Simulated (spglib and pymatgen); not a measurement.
Space group P-3m1 (No. 164); a = b = 4.154 Å, c = 6.644 Å, α = β = 90.00°, γ = 120.00°

```
atom  site  symmetry       x       y       z
----  ----  --------  ------  ------  ------
Li      2d       3m.  0.6667  0.3333  0.3785
Ce      1a      -3m.  0.0000  0.0000  0.0000
P       2d       3m.  0.3333  0.6667  0.2311
```

Task: Generate every atomic position in the conventional cell.

Result: 5 atoms, in fractional coordinates:

```tsv
atom	x	y	z
Li	0.3333	0.6667	0.6215
Li	0.6667	0.3333	0.3785
Ce	0.0000	0.0000	0.0000
P	0.3333	0.6667	0.2311
P	0.6667	0.3333	0.7689
```

Structure: Materials Project mp-9912, relaxed with DFT. Analysis: spglib and pymatgen, 0.01 Å.
